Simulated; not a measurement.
Input for the program: R-r2SCAN/def2-TZVPP on CH2BNO2 (SMILES O=C=NBO), a point of a torsion scan.

Input for the program:
```yaml
crystal:
  periodic: [false, false, false]
  atoms:
    - {symbol: O, position_ang: [2.72957949, 0.34434698, -0.68230787]}
    - {symbol: C, position_ang: [1.67544751, 0.02363403, -0.33538855]}
    - {symbol: N, position_ang: [0.64028895, -0.42795660, 0.03694640]}
    - {symbol: B, position_ang: [-0.73660372, -0.41039648, 0.36523105]}
    - {symbol: O, position_ang: [-1.46003823, 0.65815400, 0.00810782]}
    - {symbol: H, position_ang: [-1.18022813, -1.38454060, 0.85428558]}
    - {symbol: H, position_ang: [-2.38933649, 0.53295551, -0.17239767]}
basis:
  gaussian:
    orbitals: def2-TZVPP
hamiltonian:
  xc: {name: r2SCAN}
scf: {lower_state_search: off}
```

Program output:

```
WARN dft: RAYON_NUM_THREADS=1 ignored (pool sized by the plan → 1); use --threads N
Functional definition: r2SCAN
these checks for a lower state are left out or cut short: stability, starts, cluster_reference, orbital_swaps, neighbouring_geometries, increment
integrals: 0.08 GiB planned
924 factors; their error is unknown
mean field: 0.63 GiB planned
mean field evaluation 1: about -7321.6634 eV, gradient 7.7e1 eV
mean field evaluation 2: about -7303.0165 eV, gradient 1.2e2 eV
mean field evaluation 4: about -7330.9467 eV, gradient 1.5e1 eV
mean field evaluation 8: about -7331.3475 eV, gradient 1.6e-1 eV
mean field evaluation 16: about -7331.3455 eV, gradient 4.5e-4 eV
mean field -7331.34545643 eV, -269.4219761596 hartree, gradient 8.9e-6 eV, S^2 0.000000; 0 other end points of the search recorded, 0 dependent functions left out
reference -7331.34546706 eV, -269.4219765502 hartree; 18, 18 occupied and 165, 165 virtual orbitals, 924 factors
Total energy: -7331.34546706 eV, -269.4219765502 hartree
Checks for a lower state left out: stability, starts, cluster_reference, orbital_swaps, neighbouring_geometries, increment
```

The calculation finished and met its thresholds.

Cost: about 3 core-seconds (a rough figure).
